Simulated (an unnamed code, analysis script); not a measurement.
# Dzyaloshinskii–Moriya energy of a CoTeO4 monolayer

Wanted: sign and size of the DM energy of a CoTeO4 monolayer.

Method: PBE, PAW set soft_2, in the unnamed code.

### Step 1. The starting structure

The cell holds 6 atoms: 1 Co, 1 Te and 4 O. Cell: a = 5.470 Å, b = 3.091 Å, c = 17.183 Å, α = 90.0°, β = 90.0°, γ = 90.0°. It derives from CoTeO4. One layer cut from the bulk crystal, 15 Å of vacuum. Vacuum lies along c.

The parent crystal comes from the Materials Project, a database of computed structures, and the real compound may take another structure.

### Step 2. Two spin channels first

First a free collinear run, to see which state the typed moments lead to.

File input.yaml:

```yaml
crystal:
  lattice:
    - [5.469653, 0.0, 0.0]
    - [0.0, 3.091475, 0.0]
    - [0.0, 0.0, 17.183464]
  atoms:
    - { symbol: Co, position: [0.0, 0.5, 0.5], spin: 3.0 }
    - { symbol: Te, position: [0.5, 0.0, 0.5] }
    - { symbol: O, position: [0.809053, 0.0, 0.448323] }
    - { symbol: O, position: [0.190947, 0.0, 0.551677] }
    - { symbol: O, position: [0.36227, 0.5, 0.436466] }
    - { symbol: O, position: [0.63773, 0.5, 0.563534] }
magnetization:
  spin_polarized: true
kpoints:
  mp_grid: { grid: [3, 6, 1] }
hamiltonian:
  xc: pbe
scf:
  occupations: { method: fermi_dirac, width: 0.02 }
  max_iter: 120
  convergence: { dr2_threshold: 1.0e-08 }
output:
  write_density: true
  write_potential: true
  elf: true
  volumetric_format: npy
```

Started as:

```
> dft run input.yaml --threads 4 --pin off --max-ram 16384MiB --backend cpu --events-out ev --progress --plain --runs-dir out
```

Numbers of over 12 decimals in the logs are rounded to 6 here.

What it wrote:

```text
Engine: dft, aarch64-unknown-linux-gnu
Pseudopotentials: kind: paw
Pseudopotential: Co, paw, valence charge 17, recommended cutoff 420 eV (normal), Co.paw
Pseudopotential: Te, paw, valence charge 16, recommended cutoff 420 eV (normal), Te.paw
Pseudopotential: O, paw, valence charge 6, recommended cutoff 420 eV (normal), O.paw
Functional definition: PBE
  parameter kappa = 0.804
  parameter beta = 0.066725
  exchange = pbe_x(kappa = kappa, mu = beta*pi^2/3)
  correlation = pbe_c(beta = beta)
Crystal: 6 atoms, lattice volume = 290.560 Å³
Basis set: ecut = 420 eV, 5673 PW (Γ)
Bands: 36, of which v1, the nominal top of the filled ones, is band 29 counted from 1 (28 counted from 0)
Symmetry: 4 space group operations
Space group: P2/m (ITA 10), of the structure as read, at distance tolerance 6.6e-5 Å
Magnetic group: BNS 10.42 (UNI 49), of the structure as read, at distance tolerance 6.6e-5 Å
k-points: 8 of 18
Non-local potential: Co, projectors of the file, l = 0: 3, l = 1: 2, l = 2: 3, l = 3: 1
Non-local potential: Te, projectors of the file, l = 0: 2, l = 1: 2, l = 2: 2, l = 3: 2
Non-local potential: O, projectors of the file, l = 0: 2, l = 1: 2, l = 2: 1
PAW form: soft (Blöchl's): semilocal exchange-correlation on the pseudo side does not see the compensation charge
PAW one-centre angular grid: Co, 590 points (default); XC on 64 Gauss nodes
PAW one-centre angular grid: Te, 590 points (default); XC on 64 Gauss nodes
PAW one-centre angular grid: O, 110 points (default); XC on 64 Gauss nodes
Initial density: superposition of atomic densities (neutral atoms: chi_scale 0, normalization atom)
Starting moments: Σ|m| = 3 μB on 1 of 6 sites
Initial wavefunctions: pseudopotential atomic-orbital guess
Functional: x = pbe(κ = 0.804, μ = 0.219515), c = pbe(β = 0.066725)
SCF iter   1: F=—  HF=-14375.516549 eV  |F-HF|=—  |Δ(HF+E_count)|=         —  Δρ=4.22e-2 (↑4.15e-2 ↓4.22e-2)  dr2=2.00e1  dr2_m=3.61e-1  M=3.111 μB ∫|m|=3.270 μB  β_m=0.30  ethr=3.10e-3  ⟨swp⟩=8.8  Hψ=2736  notcnv=0
Mixer restart at iter 1: flushing history
preconditioner: auto → LDOS  [metal: Δε(μ)=0.023 eV  Ē_g=13.035 eV  σ=0.020 eV  W_gap=0.28  n_scr=34 (ndim 8)  ℏωp=13.6 eV  f_vac=0.717  D(μ)=8.55/eV (n_scr^D=46)]
spin=Collinear: LDOS preconditioning applied to the charge; magnetization (m = ρ↑ − ρ↓) channel mixes plain (no charge-response kernel on spin).
SCF iter   2: F=—  HF=-14371.499420 eV  |F-HF|=—  |Δ(HF+E_count)|=    4.02e0  Δρ=2.32e-2 (↑2.10e-2 ↓2.32e-2)  dr2=5.15e0  dr2_m=1.61e-1  M=3.109 μB ∫|m|=3.233 μB  β_m=0.43  ethr=3.10e-3  ⟨swp⟩=3.1  Hψ=1189  notcnv=0  defer=36
SCF iter   3: F=—  HF=-14370.426973 eV  |F-HF|=—  |Δ(HF+E_count)|=    1.07e0  Δρ=9.65e-3 (↑8.26e-3 ↓9.65e-3)  dr2=2.72e-1  dr2_m=9.53e-2  M=3.000 μB ∫|m|=3.114 μB  β_m=0.63  ethr=3.10e-3  ⟨swp⟩=3.3  Hψ=1047  notcnv=0  defer=36
SCF iter   4: F=—  HF=-14370.480058 eV  |F-HF|=—  |Δ(HF+E_count)|=         —  Δρ=3.29e-3 (↑3.29e-3 ↓2.22e-3)  dr2=4.09e-2  dr2_m=6.77e-3  M=3.000 μB ∫|m|=3.102 μB  β_m=0.63  ethr=4.77e-4  ⟨swp⟩=3.1  Hψ=1095  notcnv=0  defer=38
SCF iter   5: F=—  HF=-14370.482148 eV  |F-HF|=—  |Δ(HF+E_count)|=   2.09e-3  Δρ=9.05e-4 (↑7.63e-4 ↓9.05e-4)  dr2=2.72e-3  dr2_m=9.00e-4  M=3.000 μB ∫|m|=3.099 μB  β_m=0.63  ethr=7.17e-5  ⟨swp⟩=3.3  Hψ=1028  notcnv=0  defer=38
SCF iter   6: F=—  HF=-14370.483875 eV  |F-HF|=—  |Δ(HF+E_count)|=   1.73e-3  Δρ=4.96e-4 (↑4.11e-4 ↓4.96e-4)  dr2=7.41e-4  dr2_m=3.09e-4  M=3.000 μB ∫|m|=3.099 μB  β_m=0.65  ethr=4.77e-6  ⟨swp⟩=2.6  Hψ=1026  notcnv=0  defer=38
SCF iter   7: F=—  HF=-14370.484513 eV  |F-HF|=—  |Δ(HF+E_count)|=   6.38e-4  Δρ=1.82e-4 (↑1.82e-4 ↓1.68e-4)  dr2=9.94e-5  dr2_m=3.59e-5  M=3.000 μB ∫|m|=3.100 μB  β_m=0.68  ethr=1.30e-6  ⟨swp⟩=2.2  Hψ=986  notcnv=0  defer=40
SCF iter   8: F=—  HF=-14370.484591 eV  |F-HF|=—  |Δ(HF+E_count)|=   7.81e-5  Δρ=1.06e-4 (↑2.91e-5 ↓1.06e-4)  dr2=1.41e-5  dr2_m=7.99e-6  M=3.000 μB ∫|m|=3.100 μB  β_m=0.82  ethr=1.74e-7  ⟨swp⟩=2.1  Hψ=1086  notcnv=0  defer=40
SCF iter   9: F=—  HF=-14370.484605 eV  |F-HF|=—  |Δ(HF+E_count)|=   1.47e-5  Δρ=5.02e-5 (↑2.73e-5 ↓5.02e-5)  dr2=5.03e-6  dr2_m=1.94e-6  M=3.000 μB ∫|m|=3.100 μB  β_m=0.83  ethr=2.47e-8  ⟨swp⟩=2.8  Hψ=1095  notcnv=0  defer=40
SCF iter  10: F=—  HF=-14370.484610 eV  |F-HF|=—  |Δ(HF+E_count)|=   4.08e-6  Δρ=2.68e-5 (↑7.44e-6 ↓2.68e-5)  dr2=2.36e-6  dr2_m=4.04e-7  M=3.000 μB ∫|m|=3.100 μB  β_m=0.80  ethr=8.82e-9  ⟨swp⟩=2.4  Hψ=1056  notcnv=0  defer=40
SCF iter  11: F=—  HF=-14370.484610 eV  |F-HF|=—  |Δ(HF+E_count)|=   6.17e-8  Δρ=1.25e-5 (↑4.86e-6 ↓1.25e-5)  dr2=4.44e-7  dr2_m=1.11e-7  M=3.000 μB ∫|m|=3.100 μB  β_m=0.90  ethr=4.14e-9  ⟨swp⟩=2.5  Hψ=1105  notcnv=0  defer=40
SCF iter  12: F=—  HF=-14370.484610 eV  |F-HF|=—  |Δ(HF+E_count)|=   4.70e-7  Δρ=2.90e-6 (↑2.90e-6 ↓2.81e-6)  dr2=1.15e-7  dr2_m=2.42e-9  M=3.000 μB ∫|m|=3.100 μB  β_m=0.74  ethr=7.80e-10  ⟨swp⟩=2.9  Hψ=1182  notcnv=0  defer=40
SCF iter  13: F=—  HF=-14370.484610 eV  |F-HF|=—  |Δ(HF+E_count)|=   2.38e-8  Δρ=9.80e-7 (↑8.31e-7 ↓9.80e-7)  dr2=2.05e-9  dr2_m=8.08e-10  M=3.000 μB ∫|m|=3.100 μB  β_m=0.79  ethr=2.02e-10  ⟨swp⟩=2.4  Hψ=964  notcnv=0  defer=40
SCF iter  14: F=-14370.484610 eV  HF=-14370.484610 eV  |F-HF|=1.91e-10  |Δ(HF+E_count)|=   1.60e-8  Δρ=3.71e-7 (↑3.23e-7 ↓3.71e-7)  dr2=4.37e-10  dr2_m=1.25e-10  M=3.000 μB ∫|m|=3.100 μB  ethr=3.60e-12  ⟨swp⟩=12.4  Hψ=2735  notcnv=0
SCF 1 converged in 14 iterations: F = -14370.484610 eV  dr2 = 4.37e-10
  greatest PAW one-centre occupation: 1.003 electrons in one spin orbital (limit 2), on the Co atom at site 0 (counted from 0), in its partial waves of l = 1
WARN: The output density's exchange-correlation potential varies sharply where the density is thin. Do not read a vacuum level from v_tot or v_xc, or from such a field of the output density. On a cell that repeats whose density bears no net charge and no dipole along the vacuum's axis use v_es (v_loc + v_h of the components); under efield.dipole_correction with no amplitude use v_es + v_field, which holds any externa [...]
SCF converged after 14 iterations
Magnetization: 3.0000 μB (30.0000 up, 27.0000 down)
Absolute magnetization: 3.0985 μB (∫|ρ↑−ρ↓|, with the PAW one-centre terms)
Spin contamination: 0.0251 ħ² per cell (⟨S²⟩ above its minimum at these occupations)
Per-site moments (μB) at R_I (Å): [(2.492804, 0.852252), (-0.0078585, 0.787650), (0.126138, 0.787650), (0.126138, 0.787650), (0.043495, 0.840195), (0.043495, 0.840195)]
Free energy (F): -14370.484610 eV
Harris-Foulkes:  -14370.484610 eV  (|F-HF|=1.91e-10)
Internal energy: -14370.484610 eV  (E = F + TS)
E sigma→0 (E₀):  -14370.484610 eV
Entropy (-TS):   -0.000000 eV (-0.000 meV/atom)
Fermi energy:    -2.238278 eV
--- Per-component energies (eV) ---
  E_band       = -1356.331511
  E_kinetic    = 1323.515825
  E_local      = -40831.346402  (includes V_loc(G=0)·N_el)
  E_nonlocal   = 346.792460
  E_hartree    = 19750.924290
  E_xc         = -573.040207
  E_vxc        = -679.028520  (∫ρ·V_xc dr)
  E_paw        = -6815.277109  (= ΣΔE_a)
  E_vpaw       = -1018.123271  (= ΣTr[D̂ρ^β])
  E_aug_tail   = 0.009389  (compensation charges beyond the density's cutoff)
  E_ewald      = 12427.937143
  E_smearing   = -0.000000  (= −TS)
  E_closure    = 0.000000  (closes the sum)
  Σ components = -14370.484610   (vs F -14370.484610, Δ=0.00e0)
--- Band table (eV; the first three rows and the last of 16) ---
  k-point 0 ↑: bands = [... 25 lower, -4.8469, -4.6257, -4.1724, -3.0289, -2.5373, -1.9385, 0.2435, 3.0238, ... 3 higher]
  k-point 1 ↑: bands = [... 25 lower, -4.6150, -4.3830, -4.1450, -3.1836, -2.8367, -1.2841, 1.3994, 3.2029, ... 3 higher]
  k-point 2 ↑: bands = [... 25 lower, -4.8615, -4.1471, -3.9999, -3.4709, -3.0843, -0.4751, 3.2151, 3.3300, ... 3 higher]
  k-point 7 ↓: bands = [... 25 lower, -2.9887, -2.5490, -1.7072, -0.5426, -0.4370, -0.0721, 3.2356, 3.3011, ... 3 higher]
```

Run time: 6.1 s. Hardware: 4 threads of Arm Neoverse V1, shared host; peak memory 0.77 GiB.

Reading the cycles: dr2 is the Hartree energy of the density residual (eV), the measure of convergence; HF is the Harris–Foulkes estimate of the energy, which meets the free energy F at convergence.

Spin moment in the atom's sphere by atom:

```
atom  spin moment in the atom's sphere (μB)
 Co1                                   2.49
 Te2                                  -0.01
  O3                                   0.13
  O4                                   0.13
  O5                                   0.04
  O6                                   0.04
```

Tables count atoms from 1; parts of the log count from 0.

The run ends ferromagnetic, with a net moment of 3 μB a cell. With one Co atom carrying the moment, parallel order of its images is forced by the cell, not found.

Spin density in the ca plane at fractional y = 0.000, with atoms of Te and O within 0.2 Å of it.

Ten even steps from '0' (-0.01 e/Å³) to '9' (0.22 e/Å³), each cell a mean:
```
00000000000000000000000000000000000000000000
00000000000000000002720000000000000000000000
00000000000000000027930000000000000000000000
00000000000000000012000000000000000000000000
00000000000000000000000000000000000000000000
00000000000000000000000000000000000000000000
00000000000000000000000000000000000000000000
00000000000000000000000000000000000000000000
00000000000000000000000000000000000000000000
00000000000000000000000001000000000000000000
00000000000000000000001344100000000000000000
00000000000000000000001892000000000000000000
00000000000000000000000220000000000000000000
00000000000000000000000000000000000000000000
```
Columns run along c (17.2 Å), rows up along a (5.5 Å). Atoms in or near the plane, at fractional coordinates: Te at (0.50, 0.50), O at (0.45, 0.81), O at (0.55, 0.19).

Valence density in the ca plane at fractional y = 0.000, with atoms of Te and O within 0.2 Å of it. It is the smooth field of the valence electrons, not physical close to the nuclei.

Values in units of 1e0 e/Å³, 8 rows by 16 columns, each cell a mean:
```
0.0 0.0 0.0 0.0 0.0 0.0 0.5 1.6 0.1 0.0 0.0 0.0 0.0 0.0 0.0 0.0
0.0 0.0 0.0 0.0 0.0 0.0 1.3 4.4 0.2 0.0 0.0 0.0 0.0 0.0 0.0 0.0
0.0 0.0 0.0 0.0 0.0 0.0 0.3 1.4 0.7 0.1 0.0 0.0 0.0 0.0 0.0 0.0
0.0 0.0 0.0 0.0 0.0 0.0 0.1 4.1 6.3 0.1 0.0 0.0 0.0 0.0 0.0 0.0
0.0 0.0 0.0 0.0 0.0 0.0 0.1 2.7 4.3 0.2 0.0 0.0 0.0 0.0 0.0 0.0
0.0 0.0 0.0 0.0 0.0 0.0 0.0 0.3 1.7 1.0 0.0 0.0 0.0 0.0 0.0 0.0
0.0 0.0 0.0 0.0 0.0 0.0 0.0 0.1 3.3 2.3 0.0 0.0 0.0 0.0 0.0 0.0
0.0 0.0 0.0 0.0 0.0 0.0 0.0 0.1 0.6 0.4 0.0 0.0 0.0 0.0 0.0 0.0
```
Columns run along c (17.2 Å), rows up along a (5.5 Å). Atoms in or near the plane, at fractional coordinates: Te at (0.50, 0.50), O at (0.45, 0.81), O at (0.55, 0.19).

ELF in the ca plane at fractional y = 0.000, with atoms of Te and O within 0.2 Å of it. It is the smooth field of the valence electrons, not physical close to the nuclei.

Values, 8 rows by 16 columns, each cell a mean:
```
0.00 0.00 0.00 0.00 0.00 0.07 0.55 0.67 0.14 0.03 0.00 0.00 0.00 0.00 0.00 0.00
0.00 0.00 0.00 0.00 0.00 0.14 0.74 0.62 0.23 0.01 0.00 0.00 0.00 0.00 0.00 0.00
0.00 0.00 0.00 0.00 0.00 0.05 0.46 0.57 0.26 0.05 0.00 0.00 0.00 0.00 0.00 0.00
0.00 0.00 0.00 0.00 0.00 0.00 0.10 0.22 0.18 0.12 0.00 0.00 0.00 0.00 0.00 0.00
0.00 0.00 0.00 0.00 0.00 0.00 0.06 0.23 0.24 0.20 0.01 0.00 0.00 0.00 0.00 0.00
0.00 0.00 0.00 0.00 0.00 0.00 0.02 0.18 0.59 0.67 0.15 0.00 0.00 0.00 0.00 0.00
0.00 0.00 0.00 0.00 0.00 0.00 0.01 0.11 0.64 0.75 0.23 0.01 0.00 0.00 0.00 0.00
0.00 0.00 0.00 0.00 0.00 0.00 0.07 0.13 0.46 0.48 0.08 0.00 0.00 0.00 0.00 0.00
```
Columns run along c (17.2 Å), rows up along a (5.5 Å). Atoms in or near the plane, at fractional coordinates: Te at (0.50, 0.50), O at (0.45, 0.81), O at (0.55, 0.19).

The cell is repeated 3 times along its first vector, and the moments turn once over the supercell, with q along the first reciprocal vector. The normal is z, pointing from the substrate to the film where there is one.

### Step 3. Cycloid, from the normal towards q

Spin–orbit coupling breaks the generalised Bloch theorem, so the spiral needs a supercell. Locks hold the directions.

File input.yaml:

```yaml
crystal:
  lattice:
    - [16.408959, 0.0, 0.0]
    - [0.0, 3.091475, 0.0]
    - [0.0, 0.0, 17.183464]
  atoms:
    - { symbol: Co, position: [0.0, 0.5, 0.5], spin: 2.49, spin_axis: [0.0, 0.0, 1.0] }
    - { symbol: Co, position: [0.3333333333, 0.5, 0.5], spin: 2.49, spin_axis: [0.866025, 0.0, -0.5] }
    - { symbol: Co, position: [0.6666666667, 0.5, 0.5], spin: 2.49, spin_axis: [-0.866025, 0.0, -0.5] }
    - { symbol: Te, position: [0.1666666667, 0.0, 0.5] }
    - { symbol: Te, position: [0.5, 0.0, 0.5] }
    - { symbol: Te, position: [0.8333333333, 0.0, 0.5] }
    - { symbol: O, position: [0.2696843333, 0.0, 0.448323] }
    - { symbol: O, position: [0.6030176667, 0.0, 0.448323] }
    - { symbol: O, position: [0.936351, 0.0, 0.448323] }
    - { symbol: O, position: [0.063649, 0.0, 0.551677] }
    - { symbol: O, position: [0.3969823333, 0.0, 0.551677] }
    - { symbol: O, position: [0.7303156667, 0.0, 0.551677] }
    - { symbol: O, position: [0.1207566667, 0.5, 0.436466] }
    - { symbol: O, position: [0.45409, 0.5, 0.436466] }
    - { symbol: O, position: [0.7874233333, 0.5, 0.436466] }
    - { symbol: O, position: [0.2125766667, 0.5, 0.563534] }
    - { symbol: O, position: [0.54591, 0.5, 0.563534] }
    - { symbol: O, position: [0.8792433333, 0.5, 0.563534] }
kpoints:
  mp_grid: { grid: [1, 6, 1] }
hamiltonian:
  xc: pbe
scf:
  occupations: { method: fermi_dirac, width: 0.02 }
  max_iter: 120
  convergence: { dr2_threshold: 1.0e-08 }
basis:
  ecutwfc: 420.0
magnetization:
  noncollinear: true
  spin_orbit: true
  spin_locking: { lock_directions: true }
output:
  hubbard: { sites: [{ species: Co, l: d }] }
```

Started as:

```
> dft run input.yaml --threads 2 --pin off --max-ram 8192MiB --backend cpu --events-out ev --progress --plain --runs-dir out
```

What it wrote:

```text
[...]
Crystal: 18 atoms, lattice volume = 871.681 Å³
Basis set: ecut = 420 eV, 17033 PW (Γ)
Bands: 208, of which v1, the nominal top of the filled ones, is band 171 counted from 1 (170 counted from 0)
Symmetry: 1 space group operations + 1 with time reversal
[...]
k-points: 6
Projection manifold: j_resolved (fully-relativistic pseudo-atomic orbitals)
[...]
Starting moments: Σ|m| = 7.47 μB on 3 of 18 sites
[...]
SCF iter   1: F=-43088.107642 eV  HF=-43134.551794 eV  |F-HF|=4.64e1  |Δ(HF+E_count)|=         —  Δρ=7.74e-2  dr2=5.65e1  dr2_m=3.01e0  ethr=3.10e-3  |M|=2.65e-2 ∫|m|=9.09e0 μB  |m|>n=7.2e-2 m-floor=7.2e-2 τ_xc=2.2e-2 mc-row=7.2e-2  β_m=0.30  ⟨swp⟩=5.5  Hψ=5532  notcnv=0  defer=128
[...]
SCF iter  34: F=-43120.237013 eV  HF=-43120.237013 eV  |F-HF|=4.58e-10  |Δ(HF+E_count)|=   3.15e-9  Δρ=4.95e-7  dr2=8.65e-10  dr2_m=1.42e-9  ethr=5.85e-12  |M|=1.49e-2 ∫|m|=9.30e0 μB  |m|>n=1.8e-1 m-floor=1.8e-1 τ_xc=4.4e-2 mc-row=1.8e-1  ⟨swp⟩=24.3  Hψ=7198  notcnv=0
SCF 1 converged in 34 iterations: F = -43120.237013 eV  dr2 = 8.65e-10
[...]
SCF converged after 34 iterations
Stability not checked: this state was not tested for a lower state beside it, because a magnetisation constraint still acts at the end of the SCF (magnetization_constraint; see scf.lower_state_search)
Magnetization: |M| = 0.0149 μB,  M = (+0.0133, -0.0000, -0.0068) μB
Absolute magnetization: 9.3067 μB (∫|m|, with the PAW one-centre terms)
  site 0: m = (+0.0007, +0.0000, +2.4827) μB, |m| = 2.4827 μB  (R = 0.85 Å)
  site 1: m = (+2.1581, -0.0000, -1.2458) μB, |m| = 2.4919 μB  (R = 0.85 Å)
  site 2: m = (-2.1497, +0.0000, -1.2418) μB, |m| = 2.4826 μB  (R = 0.85 Å)
  site 3: m = (-0.0032, -0.0000, -0.0021) μB, |m| = 0.0039 μB  (R = 0.79 Å)
  site 4: m = (-0.0002, +0.0000, +0.0039) μB, |m| = 0.0039 μB  (R = 0.79 Å)
  site 5: m = (+0.0035, -0.0000, -0.0018) μB, |m| = 0.0039 μB  (R = 0.79 Å)
  site 6: m = (+0.1133, -0.0000, -0.0688) μB, |m| = 0.1325 μB  (R = 0.79 Å)
  site 7: m = (-0.1153, +0.0000, -0.0634) μB, |m| = 0.1316 μB  (R = 0.79 Å)
  site 8: m = (+0.0034, -0.0000, +0.1315) μB, |m| = 0.1315 μB  (R = 0.79 Å)
  site 9: m = (-0.0043, +0.0000, +0.1312) μB, |m| = 0.1312 μB  (R = 0.79 Å)
  site 10: m = (+0.1168, -0.0000, -0.0621) μB, |m| = 0.1323 μB  (R = 0.79 Å)
  site 11: m = (-0.1112, +0.0000, -0.0698) μB, |m| = 0.1314 μB  (R = 0.79 Å)
  site 12: m = (-0.0009, +0.0000, +0.0460) μB, |m| = 0.0461 μB  (R = 0.84 Å)
  site 13: m = (+0.0404, -0.0000, -0.0222) μB, |m| = 0.0461 μB  (R = 0.84 Å)
  site 14: m = (-0.0395, +0.0000, -0.0238) μB, |m| = 0.0461 μB  (R = 0.84 Å)
  site 15: m = (+0.0391, -0.0000, -0.0252) μB, |m| = 0.0465 μB  (R = 0.84 Å)
  site 16: m = (-0.0413, +0.0000, -0.0212) μB, |m| = 0.0464 μB  (R = 0.84 Å)
  site 17: m = (+0.0022, +0.0000, +0.0464) μB, |m| = 0.0465 μB  (R = 0.84 Å)
--- Magnetisation constraints (ε_frz = 1.0e-4 eV) ---
  site  kind           target                            achieved (μB)             |Δ|max (μB)  g (eV/μB)                   λ_eff  esc  ok   flags
  0     per_site_axis  ê (+0.000, +0.000, +1.000) ≥0.00  (+0.001, +0.000, +2.483)  7.48e-4      (+1.5e-3, +0.0e0, +0.0e0)   1.000  0    yes
  1     per_site_axis  ê (+0.866, +0.000, -0.500) ≥0.00  (+2.158, +0.000, -1.246)  1.71e-4      (+2.0e-4, +0.0e0, +3.4e-4)  1.000  0    yes
  2     per_site_axis  ê (-0.866, +0.000, -0.500) ≥0.00  (-2.150, +0.000, -1.242)  4.77e-4      (+5.5e-4, +0.0e0, -9.5e-4)  1.000  0    yes
Free energy (F): -43120.237013 eV
[...]
Internal energy: -43120.237013 eV  (E = F + TS)
E sigma→0 (E₀):  -43120.237013 eV
Entropy (-TS):   -0.000000 eV (-0.000 meV/atom)
Fermi energy:    -2.255638 eV
[...]
--- Band table (eV; the first three rows and the last of 6) ---
  k-point 0: bands = [... 167 lower, -2.6685, -2.5999, -2.5656, -2.5615, -1.9713, -1.9688, -1.8599, -1.6849, ... 33 higher]
  k-point 1: bands = [... 167 lower, -2.7740, -2.7230, -2.7004, -2.6854, -1.6815, -1.6805, -1.6732, -1.1594, ... 33 higher]
  k-point 2: bands = [... 167 lower, -2.7554, -2.6200, -2.6111, -2.5774, -1.6742, -1.6729, -1.6710, -0.6821, ... 33 higher]
  k-point 5: bands = [... 167 lower, -2.7745, -2.7212, -2.6998, -2.6864, -1.6824, -1.6785, -1.6744, -1.1593, ... 33 higher]
--- Occupation matrices: 3 shells (Löwdin-built; ε = 2.00e-2, provisional) ---
  Co0 d_3D: site group C2h (2/m)
  Co0 d_3D spinor Tr n = 7.3420  λ = 0.091 0.168 0.256 0.924 0.953 0.982 0.983 0.991 0.995 0.999  [z2 0.64 E1/2g(1.00) | xz 0.58 E1/2g(1.00) | xy 0.72 E1/2g(1.00) | x2-y2 0.44 E1/2g(1.00) | yz 0.71 E1/2g(1.00) | 5× x2-y2 0.20 E1/2g(1.00)]
  Co1 d_3D: site group C2h (2/m)
[...]
Co2 d_3D: site group C2h (2/m)
[...]
Tr n, λ and their labels are of the run-group-symmetrised matrices; stabiliser: 2 of 24 elements of G0×{1,Θ} (closed), max defect 1.2e-15 at τ = 4.2e-3
```

The job ended after 23 min (2 threads; peak memory 6 GiB; 45 min of CPU time).

The largest moment is 2.49 μB, and the net moment 0.015 μB.

[end of part 1 of 2]

[Logs and program files are shortened in this print: banners, set-up blocks, solver, clock and traceback lines can be left out without a mark of their own.]

[Logs are printed without paths, hosts, clocks, repeated set-up lines and the standing remarks that a program may print on its own settings, such as how far it seeks lower states.]

[Hosts, paths, dates, database ids (printed as entryN), source tags and the programs' standing remarks are cut or masked in the printed files.]
